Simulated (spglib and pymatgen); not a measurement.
Simulated powder pattern, Cu Kα1, λ = 1.54056 Å (kinematic, ideal powder, no thermal factors, no anomalous dispersion; the 14 strongest lines at most, above 1 %, up to 2θ = 90°):

```csv
2θ (°),I/Imax (%)
17.65,1.7
20.40,3.5
29.01,100
41.49,29
46.66,1.5
51.42,41
60.13,18
68.13,19
75.69,6.0
83.02,22
```

Question: To which candidate does the pattern belong?
A) NdTaTiO6, Pna2₁ (No. 33), a = 11.1115 Å, b = 5.3873 Å, c = 7.5513 Å, α = β = γ = 90.00°
B) Ba2NdTaO6, Fm-3m (No. 225), a = b = c = 8.6979 Å, α = β = γ = 90.00°
C) Ba2TbTaO6, Fm-3m (No. 225), a = b = c = 8.5600 Å, α = β = γ = 90.00°
D) Ba2PrTaO6, Fm-3m (No. 225), a = b = c = 8.7349 Å, α = β = γ = 90.00°

Answer: B, Ba2NdTaO6, Fm-3m (No. 225), a = b = c = 8.6979 Å, α = β = γ = 90.00°

Other candidates: NdTaTiO6, DFT-relaxed, Materials Project mp-1220116; Ba2PrTaO6, DFT-relaxed, Materials Project mp-1205670; Ba2TbTaO6, DFT-relaxed, Materials Project mp-1207065.

Coordinates from mp-1205596 of the Materials Project (computed, not measured). Worked out with spglib and pymatgen to 0.01 Å.
